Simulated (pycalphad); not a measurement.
# Effect of Mg content in Al-Mg-Mn

All values are pycalphad results on the COST 507 light-alloy database (1999) (1 atm), not direct measurements. The data set is of 1999 and partly superseded. Phase fractions are per mole of atoms. Kinetics are ignored, which matters at the lower temperatures.

```tsv
alloy	liquidus (°C)	first solid	solidus (°C)	phases at 202 °C
Al-1.74Mg-1.44Mn (at.%)	683	AL6MN	632	FCC_A1 0.81, AL12MN 0.19
Al-6.95Mg-1.44Mn (at.%)	698	AL4MN	549	FCC_A1 0.80, AL6MN 0.10, ALMG_BETA 0.10
Al-10.43Mg-1.44Mn (at.%)	713	AL4MN	500	FCC_A1 0.70, ALMG_BETA 0.20, AL6MN 0.10
Al-13.9Mg-1.44Mn (at.%)	___	AL4MN	___	___
```

### Question
Fill in the missing entries.

### Answer

- Al-13.9Mg-1.44Mn (at.%), liquidus (°C): 726
- Al-13.9Mg-1.44Mn (at.%), solidus (°C): 468
- Al-13.9Mg-1.44Mn (at.%), phases at 202 °C: FCC_A1 0.60, ALMG_BETA 0.30, AL6MN 0.10

Database names, with the compositions (at.%) that they take in these runs: AL6MN: Al 86 Mn 14; AL12MN: Al 92 Mn 8; ALMG_BETA: Al 61 Mg 39; AL4MN: Al 80 Mn 20. FCC_A1 is fcc.
